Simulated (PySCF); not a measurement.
Gas-phase reaction: Br2 + H2O → 2 HBr + O

Energies from PySCF (xtb for GFN2), thermal terms from the rigid-rotor harmonic-oscillator model, ideal gas at 1 bar. Table values come from the NASA 1993 polynomials. † marks an energy on the PBE0/def2-TZVP geometry and frequencies; other levels use their own. Open shells (unrestricted): O (multiplicity 3, electronic degeneracy 9); the rest are closed-shell singlets. GFN2 has no spin-polarisation term. Spin-orbit splitting is ignored; it lowers the true energy and changes the entropy of O. B3LYP is the form with VWN-RPA correlation. Br: all electrons, no relativistic terms. The harmonic model lacks anharmonicity and excited electronic states, which grow with temperature; levels with a mode under 35 cm⁻¹ are left out.

| level | ΔH°(298 K), kJ | minus table | ΔG°(600 K), kJ |
|---|---|---|---|
| table | 387.2 | - | 311.6 |
| B3LYP/def2-TZVP† | 366.1 | -21.1 | 290.0 |
| BLYP/def2-TZVP† | 385.6 | -1.6 | 309.5 |
| GFN2-xTB | 762.1 | 374.9 | 687.2 |
| HF/def2-TZVP† | 141.2 | -246.0 | 65.1 |
| M06-2X/def2-TZVP† | 382.0 | -5.2 | 305.9 |
| PBE/def2-TZVP† | 408.2 | 21.0 | 332.1 |
| PBE0/def2-QZVP† | 380.6 | -6.6 | 304.5 |
| PBE0/def2-SVP† | 345.2 | -42.0 | 269.1 |
| PBE0/def2-TZVP | 369.3 | -17.9 | 293.2 |
| r2SCAN/def2-TZVP† | 369.9 | -17.3 | 293.8 |
| ωB97M-V/def2-TZVP† | 372.9 | -14.3 | 296.8 |
